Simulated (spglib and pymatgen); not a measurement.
An unreduced description of a crystal follows.

```
CELL_PARAMETERS angstrom
      0.00000     5.61831     0.00000
      5.61831     0.00000     0.00000
      2.80916    -2.80916    -5.49336
ATOMIC_POSITIONS crystal
  Cd 0.69358 0.50767 0.13589
  Cu 0.44358 0.25767 0.63589
  Cu 0.94358 0.75767 0.63589
  S  0.09218 0.62585 0.41631
  S  0.57540 0.10907 0.41631
  S  0.29498 0.90627 0.85547
  S  0.81176 0.38949 0.85547
  Sn 0.19358 0.00767 0.13589
```

Question: Find the space group, the conventional cell and the occupied Wyckoff positions.

Answer: Tetragonal, point group -42m, Pearson symbol tI16; the primitive cell holds 8 atoms. Sites, in one of the equivalent choices of origin:

Space group I-42m (No. 121); a = 5.6183 Å, b = 5.6183 Å, c = 10.9867 Å, α = 90.00°, β = 90.00°, γ = 90.00°

```
atom  site  symmetry       x       y       z
----  ----  --------  ------  ------  ------
Cd      2a      -42m  0.0000  0.0000  0.0000
Cu      4d      -4..  0.0000  0.5000  0.2500
Sn      2b      -42m  0.0000  0.0000  0.5000
S       8i       ..m  0.2416  0.2416  0.3598
```

The structure is the DFT-relaxed one (GGA, GGA+U or r2SCAN) of Materials Project entry mp-1078292. By spglib and pymatgen, symprec 0.01 Å.
